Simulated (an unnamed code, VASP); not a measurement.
# InB2: VASP beside the unnamed code, part 2 of 2

Aim: how closely do two programs agree when they are given the same cell, functional and k mesh? The cell is generated by rule, not measured, and may not be a known phase. The cell is taken from a series of runs on this material, whose earlier steps may have relaxed, scaled, displaced or heated it; both programs get it as it stands.

VASP 6.6.1 and the unnamed code.

So far. Step 5 (unnamed code: single point, PBEsol, pair 2): The run ends at a pressure of -0.08 GPa, with forces up to 0.82 eV/Å.

## (6) VASP: single point, PBEsol, pair 2

Level of this step: PBEsol; plane waves and PAW (In_d, B); invented cell (VASP).

The same cell, functional, mesh and smearing now go to VASP, with its own data sets.

INCAR

```
SYSTEM = InB2
PREC = Accurate
ENCUT = 500
EDIFF = 1E-06
NELM = 120
ISMEAR = 1
SIGMA = 0.2
LREAL = .FALSE.
ALGO = Normal
GGA = PS
NBANDS = 25
LORBIT = 11
LWAVE = .FALSE.
LCHARG = .FALSE.
ISIF = 2
LASPH = .TRUE.
GGA_COMPAT = .FALSE.
KPAR = 2
```

POSCAR

```
InB2
1.0
    0.0000000000      3.2962511070      3.2962511070
    3.2962511070      0.0000000000      3.2962511070
    3.2962511070      3.2962511070      0.0000000000
In B
2 4
Direct
    0.7498232219      0.7498232219      0.7505303343
    0.4998232219      0.4998232219      0.5005303343
    0.1198714976      0.6320061443      0.1282508605
    0.1320061443      0.1320061443      0.6039815672
    0.6320061443      0.1198714976      0.1282508605
    0.1198714976      0.1198714976      0.1282508605
```

KPOINTS

```
Automatic mesh
0
Gamma
12 12 12
0 0 0
```

Potentials, in the order of the species: In_d and B (PBE family, release 64).

Command:

```console
$ mpirun -np 2 vasp_std
```

Numbers of over 12 decimals in the logs are rounded to 6 here.

What it wrote:

```text
[banner, memory and clock lines left out]
running    2 mpi-ranks, on    1 nodes
[...]
[... a notice as in an earlier step ...]

 LDA part: xc-table for (Slater+PW92), standard interpolation
 POSCAR, INCAR and KPOINTS ok, starting setup
[...]
entering main loop
       N       E                     dE             d eps       ncg     rms          rms(c)
DAV:   1     0.285937051488E+03    0.28594E+03   -0.17816E+04  9458   0.192E+03
DAV:   2     0.392304372558E+00   -0.28554E+03   -0.27980E+03  9636   0.415E+02
DAV:   3    -0.239861513154E+02   -0.24378E+02   -0.23942E+02 11958   0.135E+02
DAV:   4    -0.247615609291E+02   -0.77541E+00   -0.76910E+00 11819   0.225E+01
[...]
DAV:  11    -0.239682039668E+02   -0.17153E-05   -0.97576E-05 14717   0.967E-02    0.194E-02
DAV:  12    -0.239682020275E+02    0.19394E-05   -0.16025E-05 12069   0.293E-02    0.112E-02
DAV:  13    -0.239682021463E+02   -0.11884E-06   -0.60155E-07  6773   0.851E-03
   1 F= -.23968202E+02 E0= -.23968887E+02  d E =0.205553E-02
```

OUTCAR, selected parts (step 6):

```text
  Total       -0.1777402     -0.1777402     -0.1777402      0.0368780     -0.0368780     -0.0368780
  in kB       -3.9756246     -3.9756246     -3.9756246      0.8248736     -0.8248736     -0.8248736
  external PRESSURE =      -3.9756246 kB  Pullay stress =       0.0000000 kB

 POSITION                                       TOTAL-FORCE (eV/Angst)
 -----------------------------------------------------------------------------------
      4.94554      4.94554      4.94321         0.128365      0.128365     -0.128365
      3.29742      3.29742      3.29509         0.125446      0.125446     -0.125446
      2.50600      0.81787      2.47838         0.347296     -0.063370      0.063370
      2.42600      2.42600      0.87025        -0.474367     -0.474367      0.474367
      0.81787      2.50600      2.47838        -0.063370      0.347296      0.063370
      0.81787      0.81787      0.79025        -0.063370     -0.063370     -0.347296
 -----------------------------------------------------------------------------------
    total drift:                               -0.000158     -0.000158      0.000158

  FREE ENERGIE OF THE ION-ELECTRON SYSTEM (eV)
  ---------------------------------------------------
  free  energy   TOTEN  =       -23.9682021463 eV

  energy  without entropy=      -23.9702576731  energy(sigma->0) =      -23.96888732

[... 2 parts as in an earlier step ...]

[... 1 further part left out ...]
[key lines of the parts left out:]
E-fermi :   9.0604
```

The run ends at a pressure of -0.40 GPa, with forces up to 0.82 eV/Å.

## (7) Side by side

Compared:

```tsv
quantity	unnamed code	VASP	difference
pressure (GPa)	-0.08	-0.40	+0.32
```

Forces (eV/Å; atoms numbered as in POSCAR):

```tsv
atom	unnamed code x, y, z	VASP x, y, z
In1	0.130, 0.130, -0.130	0.128, 0.128, -0.128
In2	0.127, 0.127, -0.127	0.125, 0.125, -0.125
B3	0.346, -0.064, 0.064	0.347, -0.063, 0.063
B4	-0.475, -0.475, 0.475	-0.474, -0.474, 0.474
B5	-0.064, 0.346, 0.064	-0.063, 0.347, 0.063
B6	-0.064, -0.064, -0.346	-0.063, -0.063, -0.347
```

The forces differ by 1.0 meV/Å r.m.s., which is 0.4 % of the r.m.s. force of 0.254 eV/Å (both taken over all components).

## (8) VASP: single point, PBEsol, pair 3

With cell and atoms fixed, the geometry can't cause a difference; cores, projectors, grids and the points listed under the comparison can.

INCAR is that of step 6.

POSCAR

```
InB2
1.0
    0.0000000000      3.2962511070      3.2962511070
    3.2962511070      0.0000000000      3.2962511070
    3.2962511070      3.2962511070      0.0000000000
In B
2 4
Direct
    0.7496906383      0.7496906383      0.7509280851
    0.4996906383      0.4996906383      0.5009280851
    0.1160251208      0.6372607525      0.1306890059
    0.1372607525      0.1372607525      0.5882177426
    0.6372607525      0.1160251208      0.1306890059
    0.1160251208      0.1160251208      0.1306890059
```

KPOINTS is that of step 6.

Command:

```console
$ mpirun -np 2 vasp_std
```

What it wrote:

```text
[... set-up lines as in an earlier step ...]
 entering main loop
       N       E                     dE             d eps       ncg     rms          rms(c)
DAV:   1     0.285992324442E+03    0.28599E+03   -0.17817E+04  9458   0.192E+03
DAV:   2     0.276203776627E+00   -0.28572E+03   -0.27997E+03  9620   0.415E+02
DAV:   3    -0.241296915089E+02   -0.24406E+02   -0.23958E+02 11932   0.135E+02
DAV:   4    -0.248998328324E+02   -0.77014E+00   -0.76498E+00 11806   0.225E+01
[...]
DAV:  11    -0.240743298981E+02   -0.13285E-05   -0.92258E-05 15063   0.921E-02    0.125E-02
DAV:  12    -0.240743283839E+02    0.15142E-05   -0.12430E-05 11999   0.242E-02    0.114E-02
DAV:  13    -0.240743285358E+02   -0.15187E-06   -0.46513E-07  6749   0.735E-03
   1 F= -.24074329E+02 E0= -.24075191E+02  d E =0.258704E-02
```

From OUTCAR (step 8):

```text
  Total       -0.2392187     -0.2392187     -0.2392187      0.1050061     -0.1050061     -0.1050061
  in kB       -5.3507518     -5.3507518     -5.3507518      2.3487352     -2.3487352     -2.3487352
  external PRESSURE =      -5.3507518 kB  Pullay stress =       0.0000000 kB

 POSITION                                       TOTAL-FORCE (eV/Angst)
 -----------------------------------------------------------------------------------
      4.94642      4.94642      4.94234         0.222774      0.222774     -0.222774
      3.29829      3.29829      3.29421         0.214849      0.214849     -0.214849
      2.53136      0.81323      2.48302         0.591933     -0.108914      0.108914
      2.39136      2.39136      0.90489        -0.811728     -0.811728      0.811728
      0.81323      2.53136      2.48302        -0.108914      0.591933      0.108914
      0.81323      0.81323      0.76490        -0.108914     -0.108914     -0.591933
 -----------------------------------------------------------------------------------
    total drift:                               -0.000210     -0.000210      0.000210

  FREE ENERGIE OF THE ION-ELECTRON SYSTEM (eV)
  ---------------------------------------------------
  free  energy   TOTEN  =       -24.0743285358 eV

  energy  without entropy=      -24.0769155711  energy(sigma->0) =      -24.07519088

[... 2 parts as in an earlier step ...]

[... 1 further part left out ...]
[key lines of the parts left out:]
E-fermi :   9.0302
```

The run ends at a pressure of -0.54 GPa, with forces up to 1.4 eV/Å.

## (9) the unnamed code: single point, PBEsol, pair 3

The same cell, functional, mesh and smearing now go to the unnamed code, which takes its cutoff from its data sets.

The cell is taken from a series of runs on this material, whose earlier steps may have relaxed, scaled, displaced or heated it; both programs get it as it stands.

input.yaml

```yaml
crystal:
  lattice:
    - [0.0, 3.296251107, 3.296251107]
    - [3.296251107, 0.0, 3.296251107]
    - [3.296251107, 3.296251107, 0.0]
  atoms:
    - { symbol: In, position: [0.7496906383, 0.7496906383, 0.7509280851] }
    - { symbol: In, position: [0.4996906383, 0.4996906383, 0.5009280851] }
    - { symbol: B, position: [0.1160251208, 0.6372607525, 0.1306890059] }
    - { symbol: B, position: [0.1372607525, 0.1372607525, 0.5882177426] }
    - { symbol: B, position: [0.6372607525, 0.1160251208, 0.1306890059] }
    - { symbol: B, position: [0.1160251208, 0.1160251208, 0.1306890059] }
kpoints:
  mp_grid: { grid: [12, 12, 12] }
hamiltonian:
  xc: pbesol
  pseudopotentials: { kind: nc }
scf:
  occupations: { method: methfessel_paxton, width: 0.2 }
output:
  forces: true
  stress: true
  eigenvalues: true
  write_density: true
  write_potential: true
  elf: true
  volumetric_format: npy
```

Command:

```console
$ dft run input.yaml --threads 8 --pin off --max-ram 14336MiB --backend cpu --events-out ev --progress --plain --runs-dir out
```

What it wrote:

```text
[...]
Crystal: 6 atoms, lattice volume = 71.629 Å³
Basis set: ecut = 1034.032677 eV, 5329 PW (Γ), exchange–correlation on 100×100×100 points (8 copies of the dense FFT grid, shifted against one another)
Bands: 25, of which v1, the nominal top of the filled ones, is band 19 counted from 1 (18 counted from 0)
Symmetry: 6 space group operations
[...]
k-point 0: bands = [... 15 lower, 9.1774, 9.1774, 9.3367, 9.5008, 11.6565, 11.6565, 13.4471, 13.4471, ... 2 higher]
  k-point 1: bands = [... 15 lower, 9.4074, 9.4074, 9.5931, 10.3535, 11.3061, 11.3061, 12.8751, 13.9498, ... 2 higher]
  k-point 2: bands = [... 15 lower, 9.6661, 9.6661, 9.9693, 10.9241, 10.9241, 11.5999, 12.3580, 14.9453, ... 2 higher]
  k-point 188: bands = [... 15 lower, 9.2129, 10.6146, 11.0021, 12.1319, 13.8032, 14.2019, 14.6803, 16.7023, ... 2 higher]
[key lines of the parts left out:]
SCF converged after 7 iterations
Free energy (F): -3917.669969 eV
Fermi energy:    12.515643 eV
P = ⅓ Tr σ = -0.2132 GPa (-2.132 kbar)
```

It took 9.1 s on 8 threads of Intel Xeon Platinum 8488C (Sapphire Rapids), shared host; peak memory 1.2 GiB.

The run ends at a pressure of -0.21 GPa, with forces up to 1.4 eV/Å.

## (10) Side by side

The two programs side by side:

```tsv
quantity	unnamed code	VASP	difference
pressure (GPa)	-0.21	-0.54	+0.32
```

Forces (eV/Å; atoms numbered as in POSCAR):

```tsv
atom	unnamed code x, y, z	VASP x, y, z
In1	0.225, 0.225, -0.225	0.223, 0.223, -0.223
In2	0.217, 0.217, -0.217	0.215, 0.215, -0.215
B3	0.590, -0.110, 0.110	0.592, -0.109, 0.109
B4	-0.812, -0.812, 0.812	-0.812, -0.812, 0.812
B5	-0.110, 0.590, 0.110	-0.109, 0.592, 0.109
B6	-0.110, -0.110, -0.590	-0.109, -0.109, -0.592
```

The forces differ by 1.8 meV/Å r.m.s., which is 0.4 % of the r.m.s. force of 0.434 eV/Å (both taken over all components).

## (11) Summary of results

| Item | Value |
| --- | --- |
| r.m.s. force difference (single point, PBEsol, pair 1) | 0.53 meV/Å |
| r.m.s. force difference (single point, PBEsol, pair 2) | 0.41 % of the r.m.s. force |
| r.m.s. force difference (single point, PBEsol, pair 3) | 0.41 % of the r.m.s. force |

The r.m.s. force difference is 0.41 % of the r.m.s. force (single point, PBEsol, pair 2), within the 3 % picked in this series as the mark of a large difference. 5 further pairs of this series are not shown here. How closely two codes agree says nothing of how well the functional describes the real material.

[Lines on the potential files, build, host, timing and source positions are cut from VASP's logs without a mark.]

[Logs are printed without paths, hosts, clocks, repeated set-up lines and the standing remarks that a program may print on its own settings, such as how far it seeks lower states.]

[Hosts, paths, dates, database ids (printed as entryN), source tags and the programs' standing remarks are cut or masked in the printed files.]

[VASP runs that did not converge can be left out without a line of their own.]
